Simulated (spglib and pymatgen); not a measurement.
## HoBr3 structure problem

```cif
data_Br6Ho2
_chemical_formula_sum 'Ho2 Br6'
_space_group_name_H-M_alt 'P63/mmc'
_space_group_IT_number 194
_space_group_name_Hall '-P 6c 2c'
_cell_length_a 9.99082
_cell_length_b 9.99082
_cell_length_c 3.71672
_cell_angle_alpha 90.000
_cell_angle_beta 90.000
_cell_angle_gamma 120.000
loop_
_atom_site_label
_atom_site_type_symbol
_atom_site_symmetry_multiplicity
_atom_site_Wyckoff_symbol
_atom_site_fract_x
_atom_site_fract_y
_atom_site_fract_z
_atom_site_occupancy
Ho1 Ho 2 d 0.66667 0.33333 0.25000 1
Br1 Br 6 h 0.21229 0.42459 0.25000 1
```

### Question
Compute the powder pattern for Fe Kα radiation (λ = 1.93735 Å).

### Answer
Simulated powder pattern, Fe Kα, λ = 1.93735 Å (kinematic, ideal powder, no thermal factors, no anomalous dispersion; the 30 strongest lines at most, above 1 %, up to 2θ = 90°):

| 2θ (°) | d (Å) | I/Imax (%) | hkl |
|---|---|---|---|
| 12.86 | 8.652 | 100 | (1 0 -1 0) |
| 22.36 | 4.995 | 40 | (1 1 -2 0) |
| 25.88 | 4.326 | 51 | (2 0 -2 0) |
| 34.46 | 3.270 | 6.0 | (2 1 -3 0) |
| 39.25 | 2.884 | 1.0 | (3 0 -3 0) |
| 40.19 | 2.819 | 82 | (2 0 -2 1) |
| 45.64 | 2.498 | 18 | (2 2 -4 0) |
| 46.48 | 2.455 | 35 | (2 1 -3 1) |
| 47.61 | 2.400 | 16 | (3 1 -4 0) |
| 50.32 | 2.279 | 23 | (3 0 -3 1) |
| 57.43 | 2.016 | 31 | (3 1 -4 1) |
| 58.42 | 1.985 | 10 | (3 2 -5 0) |
| 61.73 | 1.888 | 8.7 | (4 1 -5 0) |
| 62.42 | 1.870 | 12 | (4 0 -4 1) |
| 62.83 | 1.858 | 8.0 | (0002) |
| 64.44 | 1.817 | 3.7 | (1 0 -1 2) |
| 67.58 | 1.742 | 4.7 | (1 1 -2 2) |
| 68.08 | 1.730 | 1.8 | (5 0 -5 0) |
| 69.13 | 1.707 | 7.1 | (2 0 -2 2) |
| 70.26 | 1.683 | 1.6 | (4 1 -5 1) |
| 71.15 | 1.665 | 15 | (3 3 -6 0) |
| 72.66 | 1.635 | 2.9 | (4 2 -6 0) |
| 73.67 | 1.616 | 1.2 | (2 1 -3 2) |
| 76.26 | 1.569 | 3.7 | (5 0 -5 1) |
| 77.12 | 1.554 | 4.1 | (5 1 -6 0) |
| 81.04 | 1.491 | 7.3 | (2 2 -4 2) |
| 82.49 | 1.469 | 7.3 | (3 1 -4 2) |
| 85.01 | 1.434 | 20 | (5 1 -6 1) |
| 88.72 | 1.385 | 1.3 | (5 2 -7 0) |

Structure: Materials Project mp-977375, relaxed with DFT. Analysis: spglib and pymatgen, 0.01 Å.
